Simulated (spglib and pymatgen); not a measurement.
Space group P-31c (No. 163); a = 5.1702 Å, b = 5.1702 Å, c = 9.8781 Å, α = 90.00°, β = 90.00°, γ = 120.00°

```tsv
atom	site	symmetry	x	y	z
Li	2c	3.2	0.3333	0.6667	0.2500
Ca	2b	-3..	0.0000	0.0000	0.0000
Ga	2d	3.2	0.6667	0.3333	0.2500
F	12i	1	0.3661	0.0191	0.1403
```

Problem. With the formal charges Li +1, Ca +2, Ga +3, F -1, give the electrostatic site potentials and the Ewald energy per formula unit.

Solution. Ewald energy -108.78 eV per LiCaGaF6 (-10495 kJ/mol). Potentials: Li (2c) -13.31 V, Ca (2b) -19.31 V, Ga (2d) -30.20 V, F (12i) 12.50 V (zero of potential: the cell average). This is the point-charge term alone, without repulsion, polarisation or covalency.

The structure is the DFT-relaxed one (GGA, GGA+U or r2SCAN) of Materials Project entry mp-12829. (spglib and pymatgen; tolerance 0.01 Å.)
